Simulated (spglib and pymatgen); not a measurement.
Total pair distribution g(r) of the ideal crystal, all pairs weighted alike, broadened by a Gaussian of σ = 0.08 Å:

| r (Å) | g(r) |
|---|---|
| 2.2 | 0.00 |
| 2.3 | 0.02 |
| 2.4 | 0.28 |
| 2.5 | 1.22 |
| 2.6 | 2.97 |
| 2.7 | 2.78 |
| 2.8 | 0.73 |
| 2.9 | 1.19 |
| 3.0 | 3.28 |
| 3.1 | 4.14 |
| 3.2 | 3.18 |
| 3.3 | 1.23 |
| 3.4 | 0.15 |
| 3.5 | 0.00 |
| 3.6 | 0.00 |
| 3.7 | 0.00 |
| 3.8 | 0.00 |
| 3.9 | 0.00 |
| 4.0 | 0.00 |
| 4.1 | 0.00 |
| 4.2 | 0.01 |
| 4.3 | 0.18 |
| 4.4 | 0.85 |
| 4.5 | 1.39 |
| 4.6 | 2.04 |
| 4.7 | 2.56 |
| 4.8 | 1.93 |
| 4.9 | 1.22 |
| 5.0 | 1.48 |
| 5.1 | 0.88 |
| 5.2 | 0.98 |
| 5.3 | 2.34 |
| 5.4 | 1.38 |
| 5.5 | 0.19 |
| 5.6 | 0.17 |
| 5.7 | 0.53 |
| 5.8 | 0.91 |
| 5.9 | 1.02 |
| 6.0 | 1.23 |

Problem. To which candidate does the pair distribution belong?
A. Y2NiRu3, R-3m, hexagonal axes (No. 166), a = b = 5.2174 Å, c = 13.0089 Å, α = β = 90.00°, γ = 120.00°
B. NdSi3Ru, I4mm (No. 107), a = b = 4.2170 Å, c = 9.9232 Å, α = β = γ = 90.00°
C. NdB2Ru3, P6/mmm (No. 191), a = b = 5.5708 Å, c = 3.0489 Å, α = β = 90.00°, γ = 120.00°
D. NdNiRu, Imma (No. 74), a = 5.0391 Å, b = 5.2912 Å, c = 7.7461 Å, α = β = γ = 90.00°

Solution. D, NdNiRu, Imma (No. 74), a = 5.0391 Å, b = 5.2912 Å, c = 7.7461 Å, α = β = γ = 90.00°

Other candidates: NdB2Ru3, DFT-relaxed, Materials Project mp-7099; Y2NiRu3, DFT-relaxed, Materials Project mp-1216057; NdSi3Ru, DFT-relaxed, Materials Project mp-1069041.

Coordinates from mp-1220082 of the Materials Project (computed, not measured). By spglib and pymatgen, symprec 0.01 Å.
